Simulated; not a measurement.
Consider Rb2HfI3Cl3 (vacancy-ordered double perovskite-derived) (R3m).

Symmetry: R3m, No. 160, trigonal system. Conventional cell: a = 7.651 Å, b = 7.651 Å, c = 17.862 Å, α = 90.00°, β = 90.00°, γ = 120.00°. Rb has 6 Cl at 3.68 to 3.75 Å and 6 I at 3.83 Å nearest. Nearest to Rb lie 6 I at 3.69 to 3.73 Å and 6 Cl at 3.83 Å. Nearest to Hf lie 3 Cl at 2.41 Å and 3 I at 2.83 Å. Nearest to Cl lie 1 Hf at 2.41 Å and 4 Rb at 3.68 to 3.83 Å. Nearest to I lie 1 Hf at 2.83 Å and 4 Rb at 3.69 to 3.83 Å. It derives from Rb2HfCl6. Farther neighbours and most contacts between anions are not listed.

```xyz
9
Lattice="3.8256 2.2087 5.9539 -3.8256 2.2087 5.9539 0.0000 -4.4174 5.9539" Properties=species:S:1:pos:R:3 pbc="T T T"
Rb    0.0000    0.0000    4.6154
Rb    0.0000    0.0000   13.3698
Hf    3.8256    2.2087    6.1221
Cl   -2.0689    1.1945    7.4197
Cl    0.0000   -2.3890    7.4197
I     0.0000    2.1743   10.3449
I     1.8830   -1.0871   10.3449
Cl    2.0689    1.1945    7.4197
I    -1.8830   -1.0871   10.3449
```

The structure was relaxed with PBEsol-D3(BJ). The runs that relaxed it are not among those shown. Spin-orbit coupling is left out unless a run names it.

Gaps computed with an electronic-structure code without a self-energy: PBEsol 2.20 eV and HSE06 3.24 eV.

Q: What gap should G0W0 on PBEsol give (2×2×2 mesh, 1519 empty bands, screening to 170 eV, PAW set soft_1 files)?

About 4.04 eV: on its mesh the run moves the gap from 2.16 eV by +1.88 eV. Among the scalar-relativistic levels given, HSE06 is nearest (−0.80 eV). Bands and cutoff are finite, so the gap is not at the basis limit. The miss can reach some tenths of an eV and take either sign; the mesh is an error of its own. The 2×2×2 mesh is coarse for this cell (its supercell is 15 Å along the shortest edge). The RPA ε∞ on it, from the PBEsol start, is 3.95 and 4.70; such meshes misread the long-range screening, most where the gap is narrow. The many-body steps are scalar-relativistic: spin-orbit coupling is not in them.

Wall times in the study that this comes from, which may hold more runs than are used here (Rb2HfI3Cl3, 9 atoms, cutoff 420 eV), all on 1 × NVIDIA H100 80GB HBM3 (shared by up to 6 runs) with 3 threads of AMD EPYC 7R13 (Zen 3), shared host:

| run | level | k-mesh | empty bands | screening cutoff | frequencies | wall time |
| --- | --- | --- | --- | --- | --- | --- |
| SCF and bands | PBEsol | 4×4×4 | – | – | – | 7.8 s |
| G0W0 | PBEsol | 2×2×2 | 1519 | 170 eV | contour deformation | 21 s |
| SCF and bands | HSE06 | 2×2×2 | – | – | – | 17 s |

[Paths, hosts, dates, memory and timing lines, banners, echoed tables and standing remarks are left out of the program output.]

[Logs are printed without paths, hosts, clocks, repeated set-up lines and the standing remarks that a program may print on its own settings, such as how far it seeks lower states.]

[Runs of the session that timed out or met a known fault of the program may be left out.]

[Cells called generated may have been cut or substituted from an entry of the Crystallography Open Database or the Materials Project.]

[Hosts, paths, dates, database ids (printed as entryN), source tags and the programs' standing remarks are cut or masked in the printed files.]
